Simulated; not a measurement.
C$_{4}$H$_{8}$O$_{2}$, triplet, geometry from GFN2-xTB (a higher spin typed on purpose: for a closed-shell molecule this is an excited state); CCSD(T)/STO-3G.

Here is a job for the program.
Input for the program:
```yaml
crystal:
  periodic: [false, false, false]
  atoms:
    - {symbol: C, position_ang: [1.97460006, -0.42402231, 0.19921312]}
    - {symbol: C, position_ang: [1.32105935, 0.81273307, -0.37683508]}
    - {symbol: O, position_ang: [0.00391045, 0.56355399, -0.79629977]}
    - {symbol: C, position_ang: [-0.81862506, 0.08095016, 0.24494386]}
    - {symbol: C, position_ang: [-2.25322618, -0.06597903, -0.22224566]}
    - {symbol: O, position_ang: [-0.36443172, -0.89679371, 1.01221865]}
    - {symbol: H, position_ang: [1.13097277, -0.86149114, 0.84293700]}
    - {symbol: H, position_ang: [2.19306428, -1.17756091, -0.55215431]}
    - {symbol: H, position_ang: [2.83266766, -0.21297895, 0.82721476]}
    - {symbol: H, position_ang: [1.33261336, 1.62935912, 0.36229775]}
    - {symbol: H, position_ang: [1.83907623, 1.15372585, -1.28135771]}
    - {symbol: H, position_ang: [-2.89229409, -0.19443300, 0.64689246]}
    - {symbol: H, position_ang: [-2.37515434, -0.93085674, -0.88206357]}
    - {symbol: H, position_ang: [-2.51962465, 0.83806232, -0.76157504]}
basis:
  gaussian:
    orbitals: STO-3G
magnetization: {spin_polarized: true, initial_magnetization: 2}
correlation: {method: ccsd_t}
scf: {lower_state_search: off}
```

The log (banner, timings and long lists left out):

```
Functional definition: HF
these checks for a lower state are left out or cut short: stability, starts, cluster_reference, orbital_swaps, neighbouring_geometries, increment
545 factors; integrals over basis functions are off by at most 4.5e-5 eV
mean field evaluation 1: about -8209.3942 eV, gradient 2.1e1 eV
mean field evaluation 2: about -8209.8149 eV, gradient 2.1e1 eV
mean field evaluation 4: about -8214.4611 eV, gradient 3.6e0 eV
mean field evaluation 8: about -8214.7464 eV, gradient 1.2e-1 eV
mean field -8214.74131743 eV, -301.8861752639 hartree, gradient 4.1e-6 eV, S^2 2.008668; 0 other end points of the search recorded, 0 dependent functions left out
6 core orbitals not correlated
reference -8214.74131743 eV, -301.8861752639 hartree; 19, 17 occupied and 13, 15 virtual orbitals, 545 factors
second order -6.75059300 eV of doubles, -0.00000000 eV of singles
cycle   1  -8.13012082 eV  change    -1.4e0 eV  update   9.8e-2
cycle   2  -8.82051896 eV  change   -6.9e-1 eV  update   4.0e-2
cycle   3  -8.91904896 eV  change   -9.9e-2 eV  update   1.5e-2
cycle   4  -8.92495755 eV  change   -5.9e-3 eV  update   7.1e-3
cycle   5  -8.92443099 eV  change    5.3e-4 eV  update   3.0e-3
cycle   6  -8.92457046 eV  change   -1.4e-4 eV  update   1.1e-3
cycle   7  -8.92443871 eV  change    1.3e-4 eV  update   5.4e-4
cycle   8  -8.92477190 eV  change   -3.3e-4 eV  update   2.2e-4
cycle   9  -8.92492657 eV  change   -1.5e-4 eV  update   1.1e-4
cycle  10  -8.92488792 eV  change    3.9e-5 eV  update   5.3e-5
cycle  11  -8.92486884 eV  change    1.9e-5 eV  update   3.1e-5
perturbative correction -0.13241218 eV, -0.0048660578 hartree
Total energy: -8223.79859845 eV, -302.2190242020 hartree
Checks for a lower state left out: stability, starts, cluster_reference, orbital_swaps, neighbouring_geometries, increment
```
